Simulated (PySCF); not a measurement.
Gas-phase reaction: AlHCl₂ + AlH₂Cl = 2 Al + 3 HCl

Computed with PySCF and rigid-rotor harmonic-oscillator thermochemistry at 1 bar. † marks an energy on the PBE0/def2-TZVP geometry and frequencies; other levels use their own. MP2 and CCSD(T) freeze the core. 6-31G* has spherical d functions here. Open shells (unrestricted): Al (multiplicity 2, electronic degeneracy 6); the rest are closed-shell singlets. Spin-orbit splitting is ignored; it lowers the true energy and changes the entropy of Al. B3LYP is the form with VWN-RPA correlation. AlHCl₂, AlH₂Cl: computed as isolated molecules; such fragments, hydroxides, amides, oligomers or adducts are transient or little studied in the gas. MP2 isn't extrapolated to the basis-set limit; its ΔH°(298 K) is 877.3 kJ in def2-SVP and 882.5 kJ in def2-TZVPP. CCSD(T) isn't extrapolated to the basis-set limit; its ΔH°(298 K) is 835.3 kJ in def2-SVP and 839.8 kJ in def2-TZVPP. The harmonic model lacks anharmonicity and excited electronic states, which grow with temperature; levels with a mode under 35 cm⁻¹ are left out.

```csv
level,"ΔE electronic, kJ","ΔH°(298 K), kJ","ΔS°(298 K), J/K","ΔG°(2000 K), kJ"
B3LYP/6-31G*,851,852,348,164
B3LYP/def2-TZVP†,837,840,348,152
CCSD(T)/def2-TZVPP†,837,840,348,152
M06-2X/def2-TZVP†,880,882,348,194
MP2/def2-SVP†,874,877,348,189
ωB97M-V/def2-TZVP†,881,884,348,196
```
ΔH° is lowest at CCSD(T)/def2-TZVPP† and highest at ωB97M-V/def2-TZVP†. No reference value is set beside these.
